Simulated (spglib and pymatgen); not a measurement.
SrZrO$_{3}$: a form to analyse

```cif
data_O6Sr2Zr2
_chemical_formula_sum 'Sr2 Zr2 O6'
_space_group_name_H-M_alt 'P4/mbm'
_space_group_IT_number 127
_space_group_name_Hall '-P 4 2ab'
_cell_length_a 5.78297
_cell_length_b 5.78297
_cell_length_c 4.18519
_cell_angle_alpha 90.000
_cell_angle_beta 90.000
_cell_angle_gamma 90.000
loop_
_atom_site_label
_atom_site_type_symbol
_atom_site_symmetry_multiplicity
_atom_site_Wyckoff_symbol
_atom_site_fract_x
_atom_site_fract_y
_atom_site_fract_z
_atom_site_occupancy
Sr1 Sr 2 d 0.00000 0.50000 0.00000 1
Zr1 Zr 2 b 0.50000 0.50000 0.50000 1
O1 O 2 a 0.00000 0.00000 0.00000 1
O2 O 4 h 0.19573 0.30427 0.50000 1
```

### Question
Treat the ions as point charges Sr +2, Zr +4, O -2: what are the Madelung potentials and the lattice sum per formula unit?

### Answer
Ewald energy -171.69 eV per SrZrO3 (-16566 kJ/mol). Potentials: Sr (2d) -19.46 V, Zr (2b) -42.41 V, O (2a) 22.55 V, O (4h) 22.43 V (zero of potential: the cell average). This is the point-charge term alone, without repulsion, polarisation or covalency.

Structure: Materials Project mp-1020622, relaxed with DFT. (spglib and pymatgen; tolerance 0.01 Å.)
